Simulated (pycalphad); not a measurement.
All values are pycalphad results on the COST 507 light-alloy database (1999) (1 atm), not direct measurements. These are 1990s assessments: newer ones move some temperatures and phases. Phase fractions are per mole of atoms.

**Question.** Give the equilibrium state of Mn-20.25Al (at.%) at 1027 °C.

**Answer.** 
```
T = 1300.00 K, P = 101325 Pa, N = 1 mol of atoms
G = -81461 J/mol, H = 22731 J/mol, S = 80.15 J/(mol K)  (SER reference)
chemical potentials (J/mol): Mn -74883, Al -107367
phase             fraction      x(Mn)      x(Al)
BCC_A2              0.6889     0.7948     0.2052
CUB_A13             0.3111     0.8035     0.1965
```

BCC_A2 is bcc; CUB_A13 is β-Mn.
